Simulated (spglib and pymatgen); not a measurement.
AlH₃ in Cmcm

Space group Cmcm (No. 63); a = 6.4679 Å, b = 11.0329 Å, c = 6.5396 Å, α = 90.00°, β = 90.00°, γ = 90.00°

| atom | site | symmetry | x | y | z |
|---|---|---|---|---|---|
| Al | 8d | -1 | 0.2500 | 0.2500 | 0.0000 |
| Al | 4b | 2/m.. | 0.0000 | 0.5000 | 0.0000 |
| H | 16h | 1 | 0.3092 | 0.1024 | 0.0504 |
| H | 8f | m.. | 0.0000 | 0.2144 | 0.0563 |
| H | 4c | m2m | 0.0000 | 0.4561 | 0.2500 |
| H | 8g | ..m | 0.2929 | 0.2863 | 0.2500 |

### Question
Expand the sites to the full conventional cell.

### Answer
48 atoms, in fractional coordinates:

```tsv
atom	x	y	z
Al	0.2500	0.2500	0.0000
Al	0.2500	0.2500	0.5000
Al	0.2500	0.7500	0.0000
Al	0.2500	0.7500	0.5000
Al	0.7500	0.2500	0.0000
Al	0.7500	0.2500	0.5000
Al	0.7500	0.7500	0.0000
Al	0.7500	0.7500	0.5000
Al	0.0000	0.5000	0.0000
Al	0.0000	0.5000	0.5000
Al	0.5000	0.0000	0.0000
Al	0.5000	0.0000	0.5000
H	0.1908	0.3976	0.5504
H	0.1908	0.3976	0.9496
H	0.1908	0.6024	0.0504
H	0.1908	0.6024	0.4496
H	0.3092	0.1024	0.0504
H	0.3092	0.1024	0.4496
H	0.3092	0.8976	0.5504
H	0.3092	0.8976	0.9496
H	0.6908	0.1024	0.0504
H	0.6908	0.1024	0.4496
H	0.6908	0.8976	0.5504
H	0.6908	0.8976	0.9496
H	0.8092	0.3976	0.5504
H	0.8092	0.3976	0.9496
H	0.8092	0.6024	0.0504
H	0.8092	0.6024	0.4496
H	0.0000	0.2144	0.0563
H	0.0000	0.2144	0.4437
H	0.0000	0.7856	0.5563
H	0.0000	0.7856	0.9437
H	0.5000	0.2856	0.5563
H	0.5000	0.2856	0.9437
H	0.5000	0.7144	0.0563
H	0.5000	0.7144	0.4437
H	0.0000	0.4561	0.2500
H	0.0000	0.5439	0.7500
H	0.5000	0.0439	0.7500
H	0.5000	0.9561	0.2500
H	0.2071	0.2137	0.7500
H	0.2071	0.7863	0.2500
H	0.2929	0.2863	0.2500
H	0.2929	0.7137	0.7500
H	0.7071	0.2863	0.2500
H	0.7071	0.7137	0.7500
H	0.7929	0.2137	0.7500
H	0.7929	0.7863	0.2500
```

Structure: Materials Project mp-1183246, relaxed with DFT. By spglib and pymatgen, symprec 0.01 Å.
